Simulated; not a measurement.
# How a calculation on WSi2 (P1, 3 atoms in the cell) responds to its settings

```xyz
3
Lattice="-1.6050 1.6050 3.9150 1.6050 -1.6050 3.9150 1.6050 1.6050 -3.9150" Properties=species:S:1:pos:R:3 pbc="T T T"
Si     0.0830     0.0335     5.1509
Si    -0.1312    -0.0578     2.7201
W      0.0483     0.0242    -0.0410
```

Base run A: PBE, PAW files, self-consistent single point.

Its settings: basis.ecutwfc = 420 eV; kpoints.mp_grid.grid = 8 8 10; hamiltonian.xc = pbe; hamiltonian.pseudopotentials = {kind: paw} (the program's default PAW files); scf.occupations.method = methfessel_paxton; scf.occupations.width = 0.1 eV.

The starting cell has typed, rounded lattice constants, without a prior relaxation at this level. Its atoms were displaced at random from the sites of space group no. 139. Spin polarisation is off. In the base run, with a pressure of about 10 GPa the cell is away from its equilibrium volume at this level. In the base run, forces exceed 1 eV/Å. The program's pressure includes its estimate of the finite-basis (Pulay) stress.

ΔF is the free energy per atom less that of run A. 

Runs:
- B: scf.mixing.preconditioner: default (the program chose Kerker) → none
- C: scf.mixing.preconditioner: default (the program chose Kerker) → kerker
- D: scf.mixing.preconditioner: default (the program chose Kerker) → kerker_dos
- E: scf.mixing.preconditioner: default (the program chose Kerker) → resta; scf.mixing.eps_inf: default → 5
- F: scf.mixing.preconditioner: default (the program chose Kerker) → ldos
- G: scf.mixing.preconditioner: default (the program chose Kerker) → local_kerker
- H: scf.mixing.preconditioner: default (the program chose Kerker) → kerker; scf.mixing.q_tf: default → 0.2
- I: scf.mixing.preconditioner: default (the program chose Kerker) → kerker; scf.mixing.q_tf: default → 0.5
- J: scf.mixing.preconditioner: default (the program chose Kerker) → kerker; scf.mixing.q_tf: default → 1.5

| run | ΔF (meV/atom) | pressure (GPa) | largest force (eV/Å) | iterations |
|---|---|---|---|---|
| A | 0.00 | 9.77 | 3.252 | 7 |
| B | 0.00 | 9.77 | 3.252 | 8 |
| C | 0.00 | 9.77 | 3.252 | 7 |
| D | 0.00 | 9.77 | 3.252 | 7 |
| E | 0.00 | 9.77 | 3.252 | 7 |
| F | 0.00 | 9.77 | 3.252 | 8 |
| G | 0.00 | 9.77 | 3.252 | 6 |
| H | 0.00 | 9.77 | 3.252 | 8 |
| I | 0.00 | 9.77 | 3.252 | 8 |
| J | 0.00 | 9.77 | 3.252 | 7 |

Runs B, C, D, E, F, G, H, I, J gave the same state as A (within 1 meV/atom).

Keys are those of the program.
